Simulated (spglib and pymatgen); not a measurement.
## LaMgCu in P-62m

Space group P-62m (No. 189); a = b = 7.837 Å, c = 4.025 Å, α = β = 90.00°, γ = 120.00°

```json
[
 {"atom": "La", "site": "3f", "symmetry": "m2m", "x": "0.0000", "y": "0.5784", "z": "0.0000"},
 {"atom": "Mg", "site": "3g", "symmetry": "m2m", "x": "0.7673", "y": "0.7673", "z": "0.5000"},
 {"atom": "Cu", "site": "2d", "symmetry": "-6..", "x": "0.3333", "y": "0.6667", "z": "0.5000"},
 {"atom": "Cu", "site": "1a", "symmetry": "-62m", "x": "0.0000", "y": "0.0000", "z": "0.0000"}
]
```

Q: Do the factor-group analysis of the Γ-point phonons.

A: Point group -6m2, 9 atoms in the primitive cell, 27 modes. Γ = 2A1' + 2A2' + 7E' + A1'' + 4A2'' + 2E''. Acoustic: E' + A2''. IR active: 6E' + 3A2''. Raman active: 2A1' + 6E' + 2E''. Silent: 2A2' + A1''. (Labels as in phonopy's character tables, standard setting.)

Structure: Materials Project mp-1206944, relaxed with DFT. Analysis: spglib and pymatgen, 0.01 Å.
